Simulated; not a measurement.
TaBr₂, SMILES [Br][Ta][Br] (connectivity only; charge and spin as stated), neutral, multiplicity 4.

Geometry optimised at B3LYP-D3(BJ)/def2-SVP. The multiplicity is an assumed one; other spin states were not compared. The def2 effective core potentials stand for the cores of Ta; spin–orbit coupling is left out.

Two levels are set side by side: PBE/def2-TZVPD and ωB97X-V/def2-TZVPD. Energy differences of separate SCF runs at the same geometry; the states with an electron removed or added have multiplicity 3 and 3. Differences are taken from unrounded values.

```json
[
 {"quantity": "vertical ionisation energy (eV)", "ωB97X-V": "8.09"},
 {"quantity": "vertical electron affinity (eV)", "ωB97X-V": "1.55"}
]
```

Question: What does PBE give, and how far is it from ωB97X-V? (The exact figures need the calculation; the answer reports its results.)

Answer: 
```
quantity                          PBE  PBE minus ωB97X-V
-------------------------------  ----  -----------------
vertical ionisation energy (eV)  7.94              -0.15
vertical electron affinity (eV)  1.32              -0.23
```
